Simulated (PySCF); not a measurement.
Si(Me)(SiH3) (CH₆Si₂), SMILES C[Si][SiH3] (connectivity only; charge and spin as stated), neutral, multiplicity 1.

The structure is a stationary point at ωB97X-D3(BJ)/def2-SVP.

Level of theory: ωB97X-D3(BJ)/def2-SVP in PySCF.

Frequencies are harmonic and unscaled.

```csv
mode,ν (cm⁻¹),IR (km/mol),moving atoms (share of kinetic energy)
1,85,1.8,H 88 %
2,129,0.4,H 96 %
3,173,3.0,"C 35 %, H 35 %, Si 30 %"
4,356,34.3,"H 82 %, Si 18 %"
5,430,14.2,"Si 81 %, H 18 %"
6,516,23.5,"H 82 %, Si 12 %"
7,550,0.4,"H 77 %, C 13 %, Si 10 %"
8,691,34.5,"C 46 %, Si 29 %, H 25 %"
9,815,63.2,"H 78 %, C 17 %"
10,884,204.0,"H 89 %, Si 10 %"
11,942,51.1,H 97 %
12,957,36.4,H 97 %
13,1259,24.9,"H 81 %, C 19 %"
14,1407,2.8,H 96 %
15,1446,16.1,H 94 %
16,2196,84.1,H 97 %
17,2212,107.6,H 96 %
18,2239,123.3,H 96 %
19,3023,0.8,H 96 %
20,3120,7.0,"H 92 %, C 8 %"
21,3169,2.9,"H 90 %, C 10 %"
```
